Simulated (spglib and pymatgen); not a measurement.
The cell below is in an arbitrary setting: basis, origin, orientation and order of atoms are not standard.

```cif
data_Fe2GdSi2
_chemical_formula_sum 'Fe2 Gd1 Si2'
_space_group_name_H-M_alt 'P 1'
_space_group_IT_number 1
_cell_length_a 10.63996
_cell_length_b 5.66625
_cell_length_c 5.51665
_cell_angle_alpha 119.130
_cell_angle_beta 105.025
_cell_angle_gamma 133.353
loop_
_space_group_symop_operation_xyz
  'x, y, z'
loop_
_atom_site_label
_atom_site_type_symbol
_atom_site_fract_x
_atom_site_fract_y
_atom_site_fract_z
_atom_site_occupancy
Fe1 Fe 0.79163 0.63120 0.55038 1
Fe2 Fe 0.79163 0.63120 0.05038 1
Gd1 Gd 0.29163 0.13120 0.80038 1
Si1 Si 0.29163 0.39172 0.43064 1
Si2 Si 0.29163 0.87068 0.17012 1
```

Question: Find the space group, the conventional cell and the occupied Wyckoff positions.

Answer: Tetragonal, point group 4/mmm, Pearson symbol tI10; the primitive cell holds 5 atoms. Sites, in one of the equivalent choices of origin:

Space group I4/mmm (No. 139); a = 3.901 Å, b = 3.901 Å, c = 9.899 Å, α = 90.00°, β = 90.00°, γ = 90.00°

| atom | site | symmetry | x | y | z |
|---|---|---|---|---|---|
| Gd | 2a | 4/mmm | 0.0000 | 0.0000 | 0.0000 |
| Fe | 4d | -4m2 | 0.0000 | 0.5000 | 0.2500 |
| Si | 4e | 4mm | 0.0000 | 0.0000 | 0.3697 |

Coordinates from mp-542986 of the Materials Project (computed, not measured). Analysis: spglib and pymatgen, 0.01 Å.
